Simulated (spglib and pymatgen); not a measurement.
# Pr(AgGe)2: one structure

The cell below is in an arbitrary setting: basis, origin, orientation and order of atoms are not standard.

```cif
data_Ag4Ge4Pr2
_chemical_formula_sum 'Ag4 Ge4 Pr2'
_space_group_name_H-M_alt 'P 1'
_space_group_IT_number 1
_cell_length_a 16.89610
_cell_length_b 6.32099
_cell_length_c 6.08752
_cell_angle_alpha 90.000
_cell_angle_beta 90.000
_cell_angle_gamma 161.593
loop_
_space_group_symop_operation_xyz
  'x, y, z'
loop_
_atom_site_label
_atom_site_type_symbol
_atom_site_fract_x
_atom_site_fract_y
_atom_site_fract_z
_atom_site_occupancy
Ag1 Ag 0.99264 0.15612 0.50896 1
Ag2 Ag 0.99264 0.15612 0.00896 1
Ag3 Ag 0.49264 0.65612 0.00896 1
Ag4 Ag 0.49264 0.65612 0.50896 1
Ge1 Ge 0.10270 0.76618 0.25896 1
Ge2 Ge 0.38258 0.04606 0.75896 1
Ge3 Ge 0.88258 0.54606 0.25896 1
Ge4 Ge 0.60270 0.26618 0.75896 1
Pr1 Pr 0.49264 0.15612 0.25896 1
Pr2 Pr 0.99264 0.65612 0.75896 1
```

Q: Determine the space group and list the independent atoms.

A: Tetragonal, point group 4/mmm, Pearson symbol tI10; the primitive cell holds 5 atoms. Sites, in one of the equivalent choices of origin:

Space group I4/mmm (No. 139); a = b = 4.3045 Å, c = 11.0798 Å, α = β = γ = 90.00°

| atom | site | symmetry | x | y | z |
|---|---|---|---|---|---|
| Pr | 2a | 4/mmm | 0.0000 | 0.0000 | 0.0000 |
| Ag | 4d | -4m2 | 0.0000 | 0.5000 | 0.2500 |
| Ge | 4e | 4mm | 0.0000 | 0.0000 | 0.3899 |

Structure: Materials Project mp-5564, relaxed with DFT. Worked out with spglib and pymatgen to 0.01 Å.
